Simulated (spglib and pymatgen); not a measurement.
# Ni₃Sb: a form to analyse

This cell was written in a non-standard basis with a shifted origin.

```yaml
crystal:
  lattice:
    - [2.93206, 2.93206, 0.00000]
    - [-2.93206, 2.93206, 0.00000]
    - [2.93206, 2.93206, 5.86411]
  atoms:
    - { symbol: Ni, position: [0.75295, 0.19972, 0.52840] }
    - { symbol: Ni, position: [0.75295, 0.69972, 0.02840] }
    - { symbol: Ni, position: [0.00295, 0.69972, 0.27840] }
    - { symbol: Ni, position: [0.00295, 0.19972, 0.77840] }
    - { symbol: Ni, position: [0.50295, 0.69972, 0.77840] }
    - { symbol: Ni, position: [0.50295, 0.19972, 0.27840] }
    - { symbol: Sb, position: [0.25295, 0.19972, 0.02840] }
    - { symbol: Sb, position: [0.25295, 0.69972, 0.52840] }
```

**Question.** Determine the space group and list the independent atoms.

**Answer.** Cubic, point group m-3m, Pearson symbol cF16; the primitive cell holds 4 atoms. Sites, in one of the equivalent choices of origin:

Space group Fm-3m (No. 225); a = b = c = 5.8641 Å, α = β = γ = 90.00°

```
atom  site  symmetry       x       y       z
----  ----  --------  ------  ------  ------
Ni      4b      m-3m  0.5000  0.5000  0.5000
Ni      8c      -43m  0.2500  0.2500  0.2500
Sb      4a      m-3m  0.0000  0.0000  0.0000
```

Structure: Materials Project mp-10260, relaxed with DFT. By spglib and pymatgen, symprec 0.01 Å.
